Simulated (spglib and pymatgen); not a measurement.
```cif
data_Ge8Ru4Tb8
_chemical_formula_sum 'Tb8 Ge8 Ru4'
_space_group_name_H-M_alt 'C2/m'
_space_group_IT_number 12
_space_group_name_Hall '-C 2y'
_cell_length_a 10.78757
_cell_length_b 4.28428
_cell_length_c 10.19954
_cell_angle_alpha 90.000
_cell_angle_beta 118.511
_cell_angle_gamma 90.000
loop_
_space_group_symop_operation_xyz
  'x, y, z'
  '-x, -y, -z'
  '-x, y, -z'
  'x, -y, z'
  'x+1/2, y+1/2, z'
  '-x+1/2, -y+1/2, -z'
  '-x+1/2, y+1/2, -z'
  'x+1/2, -y+1/2, z'
loop_
_atom_site_label
_atom_site_type_symbol
_atom_site_symmetry_multiplicity
_atom_site_Wyckoff_symbol
_atom_site_fract_x
_atom_site_fract_y
_atom_site_fract_z
_atom_site_occupancy
Tb1 Tb 4 i 0.31619 0.00000 0.38794 1
Tb2 Tb 4 i 0.00023 0.50000 0.17267 1
Ge1 Ge 4 i 0.14673 0.00000 0.06466 1
Ge2 Ge 4 i 0.01047 0.00000 0.37543 1
Ru1 Ru 4 i 0.27109 0.50000 0.12738 1
```

Question: Do the factor-group analysis of the Γ-point phonons.

Answer: Point group 2/m, 10 atoms in the primitive cell, 30 modes. Γ = 10Ag + 5Bg + 5Au + 10Bu. Acoustic: Au + 2Bu. IR active: 4Au + 8Bu. Raman active: 10Ag + 5Bg. Silent: none. (Labels as in phonopy's character tables, standard setting.)

Question: Which tensor components does the point group allow?

Answer: 
| Quantity | Value |
|---|---|
| Point group | 2/m |
| Centre of inversion | yes |
| Chiral (Sohncke) group | no |
| Spontaneous polarisation | forbidden |
| Dielectric tensor | 4 independent; non-zero ε11, ε22, ε33, ε13 |
| Piezoelectric tensor | all zero |
| Elastic tensor | 13 independent; non-zero C11, C12, C13, C15, C22, C23, C25, C33, C35, C44, C46, C55, C66 |

(Cartesian frame: b along y, a along x; Voigt indices.)

Coordinates from mp-19788 of the Materials Project (computed, not measured). Worked out with spglib and pymatgen to 0.01 Å.
